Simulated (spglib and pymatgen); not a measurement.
Sr4As2O structure problem

A powder of Sr$_{4}$As$_{2}$O is tetragonal.

Simulated powder pattern, Co Kα, λ = 1.79026 Å (kinematic, ideal powder, no thermal factors, no anomalous dispersion; the 18 strongest lines at most, above 1 %, up to 2θ = 90°):

```csv
2θ (°),I/Imax (%)
12.57,16
30.21,23
32.84,96
38.36,37
38.54,32
39.80,100
43.25,80
59.17,42
59.30,18
61.28,5.6
62.82,26
63.48,5.9
72.73,21
74.66,9.3
76.06,20
77.00,31
78.07,10
79.93,6.3
```

Q: Assign Miller indices and find the cell.

A: Centring I, a = b = 4.858 Å, c = 16.349 Å, α = β = γ = 90.00°. Lines: 12.57° (002), 30.21° (110), 32.84° (112), 38.36° (006), 38.54° (105), 39.80° (114), 43.25° (200), 59.17° (206), 59.30° (215), 61.28° (118), 62.82° (220), 63.48° (109), 72.73° (312), 74.66° (1 1 10), 76.06° (226), 77.00° (314), 78.07° (1 0 11), 79.93° (219). The structure behind the pattern has space group I4/mmm (No. 139); the lines alone need not fix it.

Coordinates from mp-8299 of the Materials Project (computed, not measured). Worked out with spglib and pymatgen to 0.01 Å.
